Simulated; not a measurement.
A run for the program: FCI/def2-SVP on NaH, a point of a bond scan (R = 5.081 Å).

Input for the program:
```yaml
crystal:
  periodic: [false, false, false]
  atoms:
    - {symbol: Na, position_ang: [-0.00000000, -0.00000000, -0.15682912]}
    - {symbol: H, position_ang: [0.00000000, 0.00000000, 4.92443431]}
basis:
  gaussian:
    orbitals: def2-SVP
magnetization: {spin_polarized: false}
correlation: {method: fci, electrons: outside_noble_gas}
```

Program output:

```
WARN dft: RAYON_NUM_THREADS=2 ignored (pool sized by the plan → 2); use --threads N
Functional definition: HF
integrals: 0.00 GiB planned
246 factors; integrals over basis functions are off by at most 9.4e-8 eV
mean field: 0.04 GiB planned
mean field evaluation 1: about -4412.5636 eV, gradient 8.7e0 eV
mean field evaluation 2: about -4412.5635 eV, gradient 8.7e0 eV
mean field evaluation 4: about -4413.4469 eV, gradient 3.8e0 eV
mean field evaluation 8: about -4413.7580 eV, gradient 7.7e-2 eV
mean field -4413.75805959 eV, -162.2026169372 hartree, gradient 1.6e-6 eV, S^2 0.000000; 0 other end points of the search recorded, 0 dependent functions left out; unrestricted orbitals would lower it
mean field evaluation 16: about -4415.3972 eV, gradient 4.8e0 eV
unrestricted determinant -4416.19170545 eV, -162.2920517729 hartree, S^2 0.9959
5 core orbitals not correlated
reference -4413.75805959 eV, -162.2026169372 hartree; 1, 1 occupied and 14, 14 virtual orbitals, 246 factors
configuration interaction: 0.01 GiB planned
state -4416.20433373 eV, -162.2925158539 hartree
Total energy: -4416.20433373 eV, -162.2925158539 hartree
```

Self-consistency was reached.

Cost: around 0.20 core-seconds (rough).
